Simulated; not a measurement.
Worked example: relaxation of cell and atoms of GaSb (F-43m, 2 atoms in the cell).

Method of the run: PBEsol, default PAW files made with PBE (plane waves).

The change in words: atoms on their sites; basis.ecutwfc: 420 eV → 295 eV; relax: default → cell and atoms. Reference geometry:
```yaml
crystal:
  lattice:
    - [0.00000, 3.06525, 3.06525]
    - [3.06525, 0.00000, 3.06525]
    - [3.06525, 3.06525, 0.00000]
  atoms:
    - { symbol: Ga, position: [0.00471, 0.00471, 0.00471] }
    - { symbol: Sb, position: [0.25000, 0.25000, 0.25000] }
```

Reference input (self-consistent single point, DFT, PBEsol, plane waves, default PAW files made with PBE): basis.ecutwfc = 420 eV; kpoints.mp_grid.grid = 7 7 7; hamiltonian.xc = pbesol; hamiltonian.pseudopotentials = {kind: paw} (the program's default PAW files); scf.occupations.method = fermi_dirac; scf.occupations.width = 0.02 eV. This run's input differs from it in these lines:

Input for the program:
```diff
@@ -7,6 +7,6 @@
   atoms:
-    - { symbol: Ga, position: [0.004709, 0.004709, 0.004709] }
+    - { symbol: Ga, position: [0.000000, 0.000000, 0.000000] }
     - { symbol: Sb, position: [0.250000, 0.250000, 0.250000] }
 basis:
-  ecutwfc: 420.0
+  ecutwfc: 295.0
 kpoints:
@@ -18,2 +18,4 @@
   occupations: { method: fermi_dirac, width: 0.02 }
+relax:
+  cell: {}
 output:
```

Log, with long lists cut:

```
   [... SCF lines of the steps left out ...]
relax step   1: F+E_penalty+E_count = -10151.23854237 eV  Δ(F+E_penalty+E_count) = +0.000e0 eV  max|allowed force component| = 1.758e-16 eV/Å  Δτ_max = 0.0000 Å  P = -0.063 GPa  Ω = 57.601 Å³  (6 SCF iters, dr2 threshold 1.00e-7 eV, accepted)
relax step   2: F+E_penalty+E_count = -10151.24341537 eV  Δ(F+E_penalty+E_count) = -4.873e-3 eV  max|allowed force component| = 5.551e-17 eV/Å  Δτ_max = 0.0000 Å  P = +0.133 GPa  Ω = 57.505 Å³  energy of the carried Pulay correction = +4.894e-3 eV  [...]
relax step   3: F+E_penalty+E_count = -10151.24013041 eV  Δ(F+E_penalty+E_count) = -1.588e-3 eV  max|allowed force component| = 7.401e-17 eV/Å  Δτ_max = 0.0000 Å  P = +0.000 GPa  Ω = 57.570 Å³  energy of the carried Pulay correction = +1.582e-3 eV  [...]
relax step   4: F+E_penalty+E_count = -10151.23173041 eV  Δ(F+E_penalty+E_count) = +8.400e-3 eV  max|allowed force component| = 5.551e-17 eV/Å  Δτ_max = 0.0000 Å  P = -0.031 GPa  Ω = 57.570 Å³  stress off target by 3.13e-2 GPa  SCF on the basis [...]
basis re-selected at this cell: Δ(F+E_penalty+E_count) = +8.400e-3 eV, ΔP = -0.032 GPa vs the last step
the relaxation is at rest under the 24 symmetry operations that the run kept from its start: a minimum is not shown …
Free energy (F): -10151.231730 eV
Internal energy: -10151.231503 eV  (E = F + TS)
E sigma→0 (E₀):  -10151.231617 eV
Entropy (-TS):   -0.000227 eV (-0.114 meV/atom)
Fermi energy:    7.521236 eV
--- Forces (eV/Å), atoms counted from 1 ---
  atom   1  Ga     0.00000000    -0.00000000    -0.00000000
   [... lines left out ...]
to start a new deck from the relaxed geometry:
  cell:  # Å, volume = 57.5697 Å³
    - [-1.184207502405955e-33, 3.0646994974720285, 3.0646994974720285]
    - [3.0646994974720285, 5.044418312566634e-33, 3.0646994974720285]
    - [3.0646994974720285, 3.0646994974720285, 5.185007538713532e-33]
  atoms:
    - { symbol: Ga, position: [-8.11609133859968e-34, 8.4826060223044e-34, 8.272350947054148e-34] }
    - { symbol: Sb, position: [0.25, 0.25, 0.25] }
```

The run converged. 

Summary of the result:
| Property | Value |
|---|---|
| Free energy E − TS (on the zero of these files) | -10151.2317 eV |
| Fermi level (on the code's own zero) | 7.52 eV |
| Pressure | -0.03 GPa |
| Final cell | a = b = c = 4.3341 Å, α = β = γ = 60.00° |
| Final volume per atom | 28.78 Å³ |
| Relaxation steps | 4 |

The starting cell has typed, rounded lattice constants, without a prior relaxation at this level. Its lattice was rescaled by up to half a per cent. The relaxation keeps the symmetry of its start, so its end need not be a minimum. The program's pressure includes its estimate of the finite-basis (Pulay) stress. Without the estimate this run gives -8.37 GPa. The cutoff lies below the one recommended for these files. The run gives no clean gap (levels at the Fermi energy touch, overlap or are partly filled at this smearing), which alone does not show that the compound is a metal.
